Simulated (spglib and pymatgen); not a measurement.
Space group P-3m1 (No. 164); a = 12.415 Å, b = 12.415 Å, c = 6.432 Å, α = 90.00°, β = 90.00°, γ = 120.00°

```tsv
atom	site	symmetry	x	y	z
Cs	6i	.m.	0.2343	0.1171	0.2698
Cs	6i	.m.	0.5457	0.0915	0.2493
Sn	2d	3m.	0.3333	0.6667	0.2506
As	6i	.m.	0.2133	0.4265	0.2517
O	1b	-3m.	0.0000	0.0000	0.5000
```

**Question.** List the strongest reflections for Cu Kα radiation (λ = 1.54184 Å).

**Answer.** Simulated powder pattern, Cu Kα, λ = 1.54184 Å (kinematic, ideal powder, no thermal factors, no anomalous dispersion; the 30 strongest lines at most, above 1 %, up to 2θ = 90°):

```
2θ (°)  I/Imax (%)                      hkl
------  ----------  -----------------------
21.54          8.9    (2 0 -2 1)+(0 2 -2 1)
21.87          5.6               (2 1 -3 0)
24.84           13               (3 0 -3 0)
25.93          4.9    (1 2 -3 1)+(2 1 -3 1)
27.74           30                   (0002)
28.51          100    (3 0 -3 1)+(0 3 -3 1)
28.76          6.9               (2 2 -4 0)
33.11          4.8    (1 3 -4 1)+(3 1 -4 1)
35.60          4.2    (1 2 -3 2)+(2 1 -3 2)
37.58          9.8    (0 3 -3 2)+(3 0 -3 2)
40.39          4.9               (2 2 -4 2)
40.95          4.7    (4 1 -5 1)+(1 4 -5 1)
43.75           24               (3 3 -6 0)
49.27          2.3    (1 5 -6 1)+(5 1 -6 1)
49.54           20    (3 0 -3 3)+(0 3 -3 3)
52.59           26               (3 3 -6 2)
53.05           15    (0 6 -6 1)+(6 0 -6 1)
55.23          3.1    (5 2 -7 1)+(2 5 -7 1)
57.29          3.7                   (0004)
65.55          2.4               (7 1 -8 0)
68.21          6.7    (0 6 -6 3)+(6 0 -6 3)
71.13           10    (6 3 -9 1)+(3 6 -9 1)
72.60          3.3    (7 1 -8 2)+(1 7 -8 2)
74.77          8.9               (3 3 -6 4)
79.09          4.7    (3 0 -3 5)+(0 3 -3 5)
80.38          3.0               (9 0 -9 0)
83.46          2.4              (5 5 -10 2)
83.83          2.6  (8 2 -10 1)+(2 8 -10 1)
84.63          6.4    (6 3 -9 3)+(3 6 -9 3)
87.01          4.9    (9 0 -9 2)+(0 9 -9 2)
```

The structure is the DFT-relaxed one (GGA, GGA+U or r2SCAN) of Materials Project entry mp-1226383. (spglib and pymatgen; tolerance 0.01 Å.)
